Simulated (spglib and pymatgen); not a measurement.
VClO in Pmmn

Space group Pmmn, origin choice 1 (No. 59); a = 3.3301 Å, b = 3.7627 Å, c = 8.1266 Å, α = β = γ = 90.00°

```
atom  site  symmetry       x       y       z
----  ----  --------  ------  ------  ------
V       2b       mm2  0.5000  0.0000  0.1137
Cl      2a       mm2  0.0000  0.0000  0.3222
O       2a       mm2  0.0000  0.0000  0.9578
```

Q: How many optical modes are there at Γ, of which symmetry, and which show in IR and Raman spectra?

A: Point group mmm, 6 atoms in the primitive cell, 18 modes. Γ = 3Ag + 3B2g + 3B3g + 3B1u + 3B2u + 3B3u. Acoustic: B1u + B2u + B3u. IR active: 2B1u + 2B2u + 2B3u. Raman active: 3Ag + 3B2g + 3B3g. Silent: none. (Labels as in phonopy's character tables, standard setting.)

Structure: Materials Project mp-23061, relaxed with DFT. (spglib and pymatgen; tolerance 0.01 Å.)
